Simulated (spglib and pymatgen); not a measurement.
Simulated powder pattern, Fe Kα, λ = 1.93735 Å (kinematic, ideal powder, no thermal factors, no anomalous dispersion; the 14 strongest lines at most, above 1 %, up to 2θ = 90°):

| 2θ (°) | I/Imax (%) |
|---|---|
| 22.37 | 48 |
| 28.99 | 28 |
| 31.82 | 100 |
| 34.42 | 42 |
| 36.96 | 18 |
| 43.56 | 44 |
| 43.61 | 25 |
| 45.58 | 37 |
| 45.65 | 47 |
| 47.55 | 20 |
| 51.34 | 36 |
| 51.39 | 33 |
| 63.40 | 20 |
| 64.87 | 27 |

### Question
Pick the candidate that matches the pattern.
(A) Gd3MnAlS7, P6₃ (No. 173), a = b = 9.8418 Å, c = 6.1031 Å, α = β = 90.00°, γ = 120.00°
(B) Nd3AlNiS7, P6₃ (No. 173), a = b = 10.0149 Å, c = 6.0214 Å, α = β = 90.00°, γ = 120.00°
(C) Nd3MnAlS7, P6₃ (No. 173), a = b = 10.0031 Å, c = 6.1114 Å, α = β = 90.00°, γ = 120.00°
(D) Sm3MnAlS7, P6₃ (No. 173), a = b = 9.8662 Å, c = 6.1441 Å, α = β = 90.00°, γ = 120.00°

### Answer
C, Nd3MnAlS7, P6₃ (No. 173), a = b = 10.0031 Å, c = 6.1114 Å, α = β = 90.00°, γ = 120.00°

Other candidates: Gd3MnAlS7, DFT-relaxed, Materials Project mp-1191013; Sm3MnAlS7, DFT-relaxed, Materials Project mp-867965; Nd3AlNiS7, DFT-relaxed, Materials Project mp-975614.

The structure is the DFT-relaxed one (GGA, GGA+U or r2SCAN) of Materials Project entry mp-864652. Worked out with spglib and pymatgen to 0.01 Å.
